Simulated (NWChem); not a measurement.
# C$_{3}$H$_{5}$ClO; SMILES O(C)C(=C)Cl

```xyz
10

C     -1.6495    -0.8020    -0.2099
C     -0.5345    -0.2104     0.2125
Cl     0.9306    -1.1705     0.5508
O     -0.4422     1.1005     0.4936
C      0.5885     1.8465    -0.1668
H     -2.5223    -0.1934    -0.4190
H     -1.7121    -1.8759    -0.3245
H      0.4554     2.8804     0.1541
H      0.4787     1.7754    -1.2554
H      1.5803     1.4903     0.1288
```
Atoms are numbered in this order, from 1.

Program: NWChem. Pople sets run with spherical d functions. STO-3G and 3-21G are far too small for this property and stand as cheap habits. Geometry: optimised at B3LYP/6-31G* (spherical d). GIAO values for the isolated, static molecule; σ is the absolute isotropic shielding, δ = σ(reference) − σ with the isolated reference molecule computed at the same levels (13C: tetramethylsilane, 1H: tetramethylsilane, 17O: water).

```
level                                 δ C1 (ppm)  δ C2 (ppm)  σ Cl3 (ppm)  δ O4 (ppm)  δ H6 (ppm)  δ H7 (ppm)  δ H8 (rotor mean) (ppm)  relative time
------------------------------------  ----------  ----------  -----------  ----------  ----------  ----------  -----------------------  -------------
Hartree-Fock/STO-3G                        102.4       140.8        993.1        12.1        5.50        5.38                     2.43              1
LDA (Slater exchange, VWN5)/pcSseg-1       101.4       172.0        646.9       147.0        4.86        4.57                     3.64             10
Hartree-Fock/6-31G*                         98.4       152.7        816.8        53.7        4.86        4.47                     3.45              7
```

Times are rough ratios from one shared machine.
